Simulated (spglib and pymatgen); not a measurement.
Lu(CoB)4: tetragonal, a = 4.9785 Å, b = 4.9785 Å, c = 6.9214 Å, α = 90.00°, β = 90.00°, γ = 90.00°.

Task: Give the spacings of the planes (1 -2 2) and (1 0 -1) and the angle between them.

Result: d(1 -2 2) = 1.872 Å, d(1 0 -1) = 4.042 Å, angle between normals 90.6°; both lie in the zone [232].

Task: Compute d for (-2 1 2) and (3 3 -2) and their interplanar angle.

Result: d(-2 1 2) = 1.872 Å, d(3 3 -2) = 1.111 Å, angle between normals 115.2°; both lie in the zone [-8 2 -9].

Task: Compute d for (130) and (-2 1 1) and their interplanar angle.

Result: d(130) = 1.574 Å, d(-2 1 1) = 2.119 Å, angle between normals 82.3°; both lie in the zone [3 -1 7].

The structure is the DFT-relaxed one (GGA, GGA+U or r2SCAN) of Materials Project entry mp-1189538. By spglib and pymatgen, symprec 0.01 Å.
